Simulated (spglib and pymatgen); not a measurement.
Space group I4mm (No. 107); a = b = 4.148 Å, c = 10.598 Å, α = β = γ = 90.00°

| atom | site | symmetry | x | y | z |
|---|---|---|---|---|---|
| Gd | 2a | 4mm | 0.0000 | 0.0000 | 0.0008 |
| Al | 2a | 4mm | 0.0000 | 0.0000 | 0.4081 |
| Al | 4b | 2mm. | 0.0000 | 0.5000 | 0.2490 |
| Cu | 2a | 4mm | 0.0000 | 0.0000 | 0.6292 |

Q: Compute the powder pattern for Cu Kα radiation (λ = 1.54184 Å).

A: Simulated powder pattern, Cu Kα, λ = 1.54184 Å (kinematic, ideal powder, no thermal factors, no anomalous dispersion; the 30 strongest lines at most, above 1 %, up to 2θ = 90°):

```json
[
 {"2θ (°)": "16.73", "I/Imax (%)": "38", "hkl": "(002)"},
 {"2θ (°)": "23.03", "I/Imax (%)": "45", "hkl": "(101)"},
 {"2θ (°)": "30.48", "I/Imax (%)": "54", "hkl": "(110)"},
 {"2θ (°)": "33.32", "I/Imax (%)": "100", "hkl": "(103)"},
 {"2θ (°)": "33.83", "I/Imax (%)": "8.2", "hkl": "(004)"},
 {"2θ (°)": "34.97", "I/Imax (%)": "95", "hkl": "(112)"},
 {"2θ (°)": "43.65", "I/Imax (%)": "48", "hkl": "(200)"},
 {"2θ (°)": "47.06", "I/Imax (%)": "12", "hkl": "(202)"},
 {"2θ (°)": "48.22", "I/Imax (%)": "42", "hkl": "(105)"},
 {"2θ (°)": "49.91", "I/Imax (%)": "12", "hkl": "(211)"},
 {"2θ (°)": "56.00", "I/Imax (%)": "45", "hkl": "(213)"},
 {"2θ (°)": "56.34", "I/Imax (%)": "7.8", "hkl": "(204)"},
 {"2θ (°)": "61.26", "I/Imax (%)": "15", "hkl": "(116)"},
 {"2θ (°)": "63.43", "I/Imax (%)": "15", "hkl": "(220)"},
 {"2θ (°)": "65.65", "I/Imax (%)": "4.4", "hkl": "(107)"},
 {"2θ (°)": "66.12", "I/Imax (%)": "4.2", "hkl": "(222)"},
 {"2θ (°)": "67.05", "I/Imax (%)": "30", "hkl": "(215)"},
 {"2θ (°)": "69.96", "I/Imax (%)": "2.6", "hkl": "(206)"},
 {"2θ (°)": "71.18", "I/Imax (%)": "4.5", "hkl": "(008)"},
 {"2θ (°)": "72.00", "I/Imax (%)": "8.8", "hkl": "(310)"},
 {"2θ (°)": "73.57", "I/Imax (%)": "9.7", "hkl": "(303)"},
 {"2θ (°)": "73.87", "I/Imax (%)": "3.6", "hkl": "(224)"},
 {"2θ (°)": "74.53", "I/Imax (%)": "21", "hkl": "(312)"},
 {"2θ (°)": "79.37", "I/Imax (%)": "5.2", "hkl": "(118)"},
 {"2θ (°)": "82.19", "I/Imax (%)": "4.9", "hkl": "(217)"},
 {"2θ (°)": "83.48", "I/Imax (%)": "8.3", "hkl": "(305)"},
 {"2θ (°)": "84.77", "I/Imax (%)": "2.9", "hkl": "(321)"},
 {"2θ (°)": "85.78", "I/Imax (%)": "2.6", "hkl": "(109)"},
 {"2θ (°)": "87.35", "I/Imax (%)": "11", "hkl": "(208)"},
 {"2θ (°)": "89.63", "I/Imax (%)": "12", "hkl": "(323)"}
]
```

Coordinates from mp-1076933 of the Materials Project (computed, not measured). Analysis: spglib and pymatgen, 0.01 Å.
